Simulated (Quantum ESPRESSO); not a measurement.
Quantum ESPRESSO 7.5, DFT, PBE, plane waves, PseudoDojo 0.5 standard norm-conserving PBE (local tails restored to the Coulomb form): zinc-blende GaAs, atoms displaced (Ga4As4), 8 atoms. Basis and mesh were picked for this test and aren't claimed converged.

```
Item                                                   Result
----------------------------  -------------------------------
cell                          7.99, 7.99, 4.00 Å; 60, 60, 60°
distance to the nearest atom                   2.15 to 2.43 Å
task                                                      scf
k mesh                                                  2×2×4
ecutwfc                                                 84 Ry
ecutrho                                                336 Ry
occupations                                          smearing
smearing                                             gaussian
degauss                                              0.005 Ry
conv_thr                                             8e-09 Ry
tprnfor                                                  true
tstress                                                 false
k-point pools (-nk)                                         4
diagonalization                               david (default)
k-points computed                                          12
bands                                                      67
electrons                                                 112
G-vectors of the density                               126863
FFT grid                                             90×90×45
```

Settings of this run: mixing_mode = TF, mixing_beta = 0.1, mixing_ndim = 8; 8 ranks.

```
SCF iteration  band solver's avg # of iterations (first pass)  estimated scf accuracy (Ry)
-------------  ----------------------------------------------  ---------------------------
1                                                         3.7                   0.23843140
2                                                         1.1                   0.20609063
3                                                         2.9                   0.01502223
4                                                         5.6                   0.01413748
5                                                         2.0                   0.00688235
6                                                         1.8                   0.00224355
7                                                         6.6                   0.00101238
8                                                         2.0                   0.00014445
9                                                         1.7                   0.00009468
10                                                        2.3                   0.00000937
11                                                        2.2                   0.00000691
12                                                        2.0                   0.00000562
13                                                        2.0                   0.00000188
14                                                        2.0                   0.00000118
15                                                        2.0                   0.00000027
16                                                        2.0                   0.00000015
17                                                        2.0                   0.00000005
18                                                        2.8                   0.00000002
19                                                        1.3                   0.00000001
20                                                        2.0                      6.4E-09
```

It converged after 20 SCF iterations.

Q: The cycle is slow. Which setting should be changed?

A: Several could match; the one computed here: mixing_beta = 1 (10 SCF iterations) or mixing_beta = 0.7 (11 SCF iterations), all else kept. The other changes of this size gave: mixing_beta = 0.4 (14); mixing_mode = plain (16); mixing_mode = local-TF (16); mixing_beta = 0.2 (17). The first change moves the result by: energy equal as printed, forces (largest component) 1.3 meV/Å. Counts are of single runs.
